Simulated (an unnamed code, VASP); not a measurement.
## Cross-check of NaTlCl2 between VASP and the unnamed code

Aim: how closely do two programs agree when they are given the same cell, functional and k mesh? The cell is invented: other elements were put on sites of a known structure type. It may not be a known or stable phase. The cell is taken from a series of VASP runs on this material, whose earlier steps may have relaxed, scaled or displaced it; both programs get it as it stands.

Main program and level: unnamed code; plane waves, with VASP 6.6.1 beside it; relaxation of cell and atoms at BLYP with D4.

## 1. Set-up

Symmetry: R-3m, No. 166, trigonal system. Conventional cell: a = 4.253 Å, b = 4.253 Å, c = 21.959 Å, α = 90.00°, β = 90.00°, γ = 120.00°. Na has 6 Cl at 2.86 Å nearest. Nearest to Tl lie 6 Cl at 3.30 Å. Nearest to Cl lie 3 Na at 2.86 Å. Farther neighbours and most contacts between anions are not listed.

## 2. The unnamed code: relaxation of cell and atoms, BLYP with D4

The unnamed code runs on its default PAW (the set named soft_2) files.

The relaxed volume is the usual yardstick between codes: its relative difference is about their pressure difference at one cell divided by the bulk modulus.

input.yaml reads:

```yaml
crystal:
  lattice:
    - [2.1265081306, 1.2277400356, 7.3198076848]
    - [-2.1265081306, 1.2277400356, 7.3198076848]
    - [0.0, -2.455480083, 7.319807685]
  atoms:
    - { symbol: Na, position: [0.0, 0.0, 0.0] }
    - { symbol: Tl, position: [0.5, 0.5, 0.5] }
    - { symbol: Cl, position: [0.7331361919, 0.7331361919, 0.7331361919] }
    - { symbol: Cl, position: [0.2668638081, 0.2668638081, 0.2668638081] }
hamiltonian:
  xc: blyp
  pseudopotentials: { kind: paw }
  dispersion: d4
kpoints:
  mp_grid: { grid: [7, 7, 7] }
scf:
  occupations: { method: gaussian, width: 0.05 }
relax:
  f_tol: 0.01
  max_steps: 60
  cell: { stress_tol: 0.05 }
output:
  forces: true
  stress: true
```

Started as:

```bash
dft run input.yaml --threads 4 --pin off --max-ram 9216MiB --backend cpu --events-out ev --progress --plain --runs-dir out
```

Numbers of over 12 decimals in the logs are rounded to 6 here.

Log:

```text
basis.fft_grid_basis auto: the FFT boxes are laid along the combinations [[1, 0, -1], [0, 1, -1], [0, 0, 1]] of the cell's own vectors, 4.253, 4.253 and 7.721 Å long. The dense box has 30×30×54 points. Along the cell's own vectors, as sized, it would have 54×54×54, 3.24 times as many. Of the 12 symmetry operations that the crystal satisfies within crystal.symmetry.tolerance (time reversal apart; of a slab, those that [...]
Engine: dft, aarch64-unknown-linux-gnu
Pseudopotentials: kind: paw
Pseudopotential: Na, paw, valence charge 9, recommended cutoff 420 eV (normal), Na.paw
Pseudopotential: Tl, paw, valence charge 13, recommended cutoff 420 eV (normal), Tl.paw
Pseudopotential: Cl, paw, valence charge 7, recommended cutoff 420 eV (normal), Cl.paw
Functional definition: BLYP
  parameter beta = 0.0042
  parameter a = 0.04918
  parameter b = 0.132
  parameter c = 0.2533
  parameter d = 0.349
  exchange = b88_x(beta = beta)
  correlation = lyp_c(a = a, b = b, c = c, d = d)
Crystal: 4 atoms, lattice volume = 114.663 Å³
Basis set: ecut = 420 eV, 2221 PW (Γ), FFT grids on a1−a3, a2−a3, a3, exchange–correlation on 60×60×108 points (8 copies of the dense FFT grid, shifted against one another)
Bands: 22, of which v1, the nominal top of the filled ones, is band 18 counted from 1 (17 counted from 0)
Symmetry: 12 space group operations
Space group: R-3m (ITA 166), of the structure as read, at distance tolerance 4.9e-5 Å
k-points: 44 of 343
Non-local potential: Na, projectors of the file, l = 0: 3, l = 1: 2, l = 2: 1
Non-local potential: Tl, projectors of the file, l = 0: 2, l = 1: 2, l = 2: 2, l = 3: 1
Non-local potential: Cl, projectors of the file, l = 0: 2, l = 1: 2, l = 2: 2
PAW form: soft (Blöchl's): semilocal exchange-correlation on the pseudo side does not see the compensation charge
PAW frozen core: Na, regenerated for the run's functional, and the local potential with it (the file was generated under x = pbe(κ = 0.804, μ = 0.219515), c = pbe(β = 0.066725))
PAW frozen core: Tl, regenerated for the run's functional, and the local potential with it (the file was generated under x = pbe(κ = 0.804, μ = 0.219515), c = pbe(β = 0.066725))
PAW frozen core: Cl, regenerated for the run's functional, and the local potential with it (the file was generated under x = pbe(κ = 0.804, μ = 0.219515), c = pbe(β = 0.066725))
PAW one-centre angular grid: Na, 110 points (default); XC on 96 Gauss nodes
PAW one-centre angular grid: Tl, 590 points (default); XC on 64 Gauss nodes
PAW one-centre angular grid: Cl, 110 points (default); XC on 64 Gauss nodes
Initial density: superposition of atomic densities (neutral atoms: chi_scale 0, normalization atom), corrected by the library's trained network
Initial wavefunctions: pseudopotential atomic-orbital guess
Functional: x = b88, c = lyp
SCF iter   1: F=—  HF=-15138.143818 eV  |F-HF|=—  |Δ(HF+E_count)|=         —  Δρ=4.54e-3  dr2=2.84e-2  ethr=1.77e-3  ⟨swp⟩=6.0  Hψ=4254  notcnv=0
preconditioner: auto → Resta (q_TF=auto, 2.249 Å⁻¹)  ε∞=3.5  [insulator: Δε(μ)=3.176 eV  Ē_g=11.680 eV  σ=0.050 eV  W_gap=1.00  n_scr=28 (ndim 8)  ℏωp=18.3 eV  f_vac=0.052  D(μ)=0.00/eV (n_scr^D=0)  ε∞_Penn≈3.5]
SCF iter   2: F=—  HF=-15138.133451 eV  |F-HF|=—  |Δ(HF+E_count)|=   1.04e-2  Δρ=1.23e-3  dr2=1.09e-3  ethr=7.88e-5  ⟨swp⟩=2.5  Hψ=1852  notcnv=0
SCF iter   3: F=—  HF=-15138.133259 eV  |F-HF|=—  |Δ(HF+E_count)|=   1.92e-4  Δρ=5.17e-4  dr2=2.27e-4  ethr=3.03e-6  ⟨swp⟩=2.0  Hψ=1360  notcnv=0
SCF iter   4: F=—  HF=-15138.133215 eV  |F-HF|=—  |Δ(HF+E_count)|=   4.42e-5  Δρ=8.39e-5  dr2=1.19e-5  ethr=6.32e-7  ⟨swp⟩=2.6  Hψ=1576  notcnv=0
SCF iter   5: F=—  HF=-15138.133206 eV  |F-HF|=—  |Δ(HF+E_count)|=   8.63e-6  Δρ=2.59e-5  dr2=1.10e-6  ethr=3.31e-8  ⟨swp⟩=2.5  Hψ=1737  notcnv=0
SCF iter   6: F=-15138.133206 eV  HF=-15138.133206 eV  |F-HF|=3.55e-8  |Δ(HF+E_count)|=   9.21e-8  Δρ=9.34e-6  dr2=7.92e-8  ethr=2.78e-10  ⟨swp⟩=3.1  Hψ=4083  notcnv=0
WARN: dispersion: an atom stands within reach of a switch of its C6 between two reference coordination numbers of its element: through that C6 alone, e_disp changes by 0.025 eV or more while the distances to its neighbours run over a stretch of 0.05 Å that contains this geometry (sites counted from 0 in the run's list of atoms or, in a supercell that it derives, in that cell's: here a list of 4) — site 1 (Tl): coordination number 1.013 (about 0.75 to 1.28 with every neighbour 0.05 Å farther or nearer), switch near 1.283 between the references 0.832 (weight 0.95) and 1.735 (weight 0.05), e_disp changing by some 0.13 eV. [rest of the remark cut]
SCF 1 converged in 6 iterations: F = -15138.133206 eV  dr2 = 7.92e-8
  greatest PAW one-centre occupation: 0.999 electrons in one spin orbital (limit 2), on the Na atom at site 0 (counted from 0), in its partial waves of l = 0
relax step   1: F+E_penalty+E_count = -15138.13320644 eV  Δ(F+E_penalty+E_count) = +0.000e0 eV  max|allowed force component| = 1.713e-2 eV/Å  Δτ_max = 0.0000 Å  P = +0.171 GPa  Ω = 114.663 Å³  (6 SCF iters, dr2 threshold 1.00e-7 eV, accepted)
[...]
relax step   2: F+E_penalty+E_count = -15138.13360984 eV  Δ(F+E_penalty+E_count) = -4.034e-4 eV  max|allowed force component| = 3.780e-2 eV/Å  Δτ_max = 0.0055 Å  P = -0.126 GPa  Ω = 115.166 Å³  energy of the carried Pulay correction = -3.980e-5 eV  (4 SCF iters, dr2 threshold 1.59e-7 eV, accepted)
[...]
relax step   3: F+E_penalty+E_count = -15138.13376557 eV  Δ(F+E_penalty+E_count) = -1.557e-4 eV  max|allowed force component| = 8.480e-3 eV/Å  Δτ_max = 0.0059 Å  P = +0.021 GPa  Ω = 115.212 Å³  energy of the carried Pulay correction = -4.337e-5 eV  (4 SCF iters, dr2 threshold 8.93e-8 eV, accepted)
[...]
relax step   4: F+E_penalty+E_count = -15138.13380847 eV  Δ(F+E_penalty+E_count) = -4.290e-5 eV  max|allowed force component| = 8.464e-3 eV/Å  Δτ_max = 0.0000 Å  P = +0.021 GPa  Ω = 115.212 Å³  stress off target by 3.07e-2 GPa  SCF on the basis re-selected at this cell (its energy is not comparable with the rows above)  (5 SCF iters)
basis re-selected at this cell: Δ(F+E_penalty+E_count) = -4.290e-5 eV, ΔP = -0.000 GPa vs the last step (what re-selecting the basis moved, of the pressure what is left beyond the Pulay correction that the steps carried, after the strain that the cell walked since its last selection, with what the two solves' SCF thresholds leave and, on support functions, any second-order correction that the steps lacked; it is no m [...]
SCF converged after 5 iterations
Free energy (F): -15138.133808 eV
Harris-Foulkes:  -15138.133808 eV  (|F-HF|=4.35e-10)
Internal energy: -15138.133808 eV  (E = F + TS)
E sigma→0 (E₀):  -15138.133808 eV
Fermi energy:    4.282968 eV
--- Per-component energies (eV) ---
  E_band       = -304.419712
  E_kinetic    = 774.834628
  E_local      = -2914.596810  (includes V_loc(G=0)·N_el)
  E_nonlocal   = 488.131260
  E_hartree    = 1039.096980
  E_xc         = -479.909606
  E_vxc        = -429.893320  (∫ρ·V_xc dr)
  E_paw        = -11789.790820  (= ΣΔE_a)
  E_vpaw       = -301.089790  (= ΣTr[D̂ρ^β])
  E_aug_tail   = 0.000195  (compensation charges beyond the density's cutoff)
  E_ewald      = -2254.250032
  E_disp       = -1.544484  (pairwise vdW)
  E_core_change = -0.105120  (= ΣΔE_core)
  E_smearing   = -0.000000  (= −TS)
  E_closure    = 0.000000  (closes the sum)
  Σ components = -15138.133808   (vs F -15138.133808, Δ=0.00e0)
--- Forces (eV/Å), atoms counted from 1 ---
  atom   1  Na    -0.00000000     0.00000000     0.00000000
  atom   2  Tl     0.00000000     0.00000000     0.00000000
  atom   3  Cl    -0.00000000     0.00000000    -0.00846391
  atom   4  Cl     0.00000000    -0.00000000     0.00846391
  max |Σ_I F_I| component: 3.47e-18 eV/Å
--- Stress (GPa, compression-positive) ---
        0.015553       0.000000       0.000000
        0.000000       0.015553      -0.000000
        0.000000      -0.000000       0.030692
  P = ⅓ Tr σ = 0.0206 GPa (0.206 kbar)
--- Relaxed structure (3 steps of the walk, 3 accepted, 1 SCFs on fresh bases) ---
  F+E_penalty+E_count = -15138.13380847 eV   max|allowed force component| = 8.464e-3 eV/Å   (the final SCF, on the basis selected at the relaxed cell)
  cell:  # Å, volume = 115.2117 Å³
    - [2.126023, 1.227460, 7.358174]
    - [-2.126023, 1.227460, 7.358174]
    - [0, -2.454920, 7.358174]
  atoms:
    - { symbol: Na, position: [0, 0, 0] }
    - { symbol: Tl, position: [0.500000, 0.500000, 0.500000] }
    - { symbol: Cl, position: [0.733656, 0.733656, 0.733656] }
    - { symbol: Cl, position: [0.266344, 0.266344, 0.266344] }
```

The job ended after 5.9 s (4 threads of Arm Neoverse V2, shared host; peak memory 0.45 GiB).

## 3. VASP: relaxation of cell and atoms, BLYP with D4

The same cell, functional (in two slightly different forms), mesh and smearing now go to VASP, with its own data sets and cutoff.

Lines of VASP's logs that name or quote its potential files are left out.

INCAR reads:

```
SYSTEM = NaTlCl2
PREC = Accurate
ENCUT = 400
EDIFF = 1E-06
NELM = 100
ISMEAR = 0
SIGMA = 0.05
LREAL = .FALSE.
ALGO = Normal
GGA = B5
ALDAX = 1
AGGAX = 1
AGGAC = 1
ALDAC = 0
IVDW = 13
VDW_S6 = 1
VDW_S8 = 2.34076671
VDW_A1 = 0.44488865
VDW_A2 = 4.0933009
NBANDS = 23
LORBIT = 11
LWAVE = .FALSE.
LCHARG = .FALSE.
KPAR = 2
IBRION = 2
NSW = 60
ISIF = 3
EDIFFG = -0.01
```

POSCAR reads:

```
NaTlCl2
1.0
    2.1265081306      1.2277400356      7.3198076848
   -2.1265081306      1.2277400356      7.3198076848
    0.0000000000     -2.4554800830      7.3198076850
Na Tl Cl
1 1 2
Direct
    0.0000000000      0.0000000000      0.0000000000
    0.5000000000      0.5000000000      0.5000000000
    0.7331361919      0.7331361919      0.7331361919
    0.2668638081      0.2668638081      0.2668638081
```

KPOINTS reads:

```
Automatic mesh
0
Gamma
7 7 7
0 0 0
```

The projector-augmented-wave data sets are Na_pv, Tl_d and Cl (PBE family, release 64).

Started as:

```bash
mpirun -np 2 vasp_std
```

Log:

```text
[banner, memory and clock lines left out]
running    2 mpi-ranks, on    1 nodes
 distrk:  each k-point on    1 cores,    2 groups
 distr:  one band on    1 cores,    1 groups

 POSCAR found type information on POSCAR NaTlCl
 POSCAR found :  3 types and       4 ions
|                                                                             |
|               ----> ADVICE to this user running VASP <----                  |
|                                                                             |
|     You enforced a specific xc type in the INCAR file but a different       |
|     [... a line on the potential file left out ...]
|     I HOPE YOU KNOW WHAT YOU ARE DOING!                                     |
|                                                                             |

 LDA part: xc-table for (Slater(with rela. corr.)+VWN5), standard interpolation
 POSCAR, INCAR and KPOINTS ok, starting setup
 FFT: planning ... GRIDC
 FFT: planning ... GRID_SOFT
 FFT: planning ... GRID
 WAVECAR not read
 entering main loop
       N       E                     dE             d eps       ncg     rms          rms(c)
DAV:   1     0.225549294152E+03    0.22555E+03   -0.14428E+04  2184   0.114E+03
DAV:   2     0.654056623804E+01   -0.21901E+03   -0.20803E+03  2382   0.290E+02
DAV:   3    -0.125477772179E+02   -0.19088E+02   -0.18974E+02  2500   0.834E+01
DAV:   4    -0.129076489397E+02   -0.35987E+00   -0.35945E+00  2353   0.133E+01
DAV:   5    -0.129163675443E+02   -0.87186E-02   -0.87175E-02  2673   0.210E+00    0.364E+00
DAV:   6    -0.119697721005E+02    0.94660E+00   -0.14638E+00  2304   0.656E+00    0.219E+00
DAV:   7    -0.118656949353E+02    0.10408E+00   -0.46029E-01  2507   0.318E+00    0.170E+00
DAV:   8    -0.118607278181E+02    0.49671E-02   -0.85652E-02  2444   0.154E+00    0.387E-01
DAV:   9    -0.118566317829E+02    0.40960E-02   -0.11060E-02  2529   0.539E-01    0.227E-01
DAV:  10    -0.118571067212E+02   -0.47494E-03   -0.16088E-03  2402   0.182E-01    0.567E-02
DAV:  11    -0.118571674163E+02   -0.60695E-04   -0.31160E-04  2599   0.961E-02    0.187E-02
DAV:  12    -0.118571725555E+02   -0.51393E-05   -0.70389E-05  2493   0.381E-02    0.107E-02
DAV:  13    -0.118571750116E+02   -0.24561E-05   -0.11836E-05  2474   0.179E-02    0.404E-03
DAV:  14    -0.118571747760E+02    0.23568E-06   -0.17543E-06  2022   0.734E-03
   1 F= -.13408901E+02 E0= -.13408901E+02  d E =-.134089E+02
[...]
2 F= -.13408990E+02 E0= -.13408990E+02  d E =-.888687E-04
[...]
3 F= -.13409111E+02 E0= -.13409111E+02  d E =-.209640E-03
[...]
4 F= -.13409138E+02 E0= -.13409138E+02  d E =-.268229E-04
[...]
5 F= -.13409202E+02 E0= -.13409202E+02  d E =-.909689E-04
 curvature:  -0.95 expect dE=-0.114E-03 dE for cont linesearch -0.244E-04
 ZBRENT: increasing intervall
 opt :   0.6454  next Energy=   -13.409236 (dE=-0.125E-03)
 bond charge predicted
       N       E                     dE             d eps       ncg     rms          rms(c)
DAV:   1    -0.118586376717E+02   -0.42138E-03   -0.40370E-02  2038   0.138E+00    0.153E-01
DAV:   2    -0.118582833055E+02    0.35437E-03   -0.14898E-03  2493   0.274E-01    0.776E-02
DAV:   3    -0.118581443108E+02    0.13899E-03   -0.14918E-04  2507   0.899E-02    0.377E-02
DAV:   4    -0.118581221175E+02    0.22193E-04   -0.36708E-05  2472   0.401E-02    0.950E-03
DAV:   5    -0.118581224419E+02   -0.32435E-06   -0.28628E-06  2121   0.117E-02
   6 F= -.13409229E+02 E0= -.13409229E+02  d E =-.118445E-03
 curvature:  -1.32 expect dE=-0.258E-04 dE for cont linesearch -0.223E-05
 trial: gam= 0.00000 g(F)=  0.213E-05 g(S)=  0.175E-04 ort =-0.650E-04 (trialstep = 0.181E+00)
 search vector abs. value=  0.196E-04
 reached required accuracy - stopping structural energy minimisation
```

(Part 1 of 2 ends here.)

[Lines on the potential files, build, host, timing and source positions are cut from VASP's logs without a mark.]

[Logs are printed without paths, hosts, clocks, repeated set-up lines and the standing remarks that a program may print on its own settings, such as how far it seeks lower states.]

[Hosts, paths, dates, database ids (printed as entryN), source tags and the programs' standing remarks are cut or masked in the printed files.]
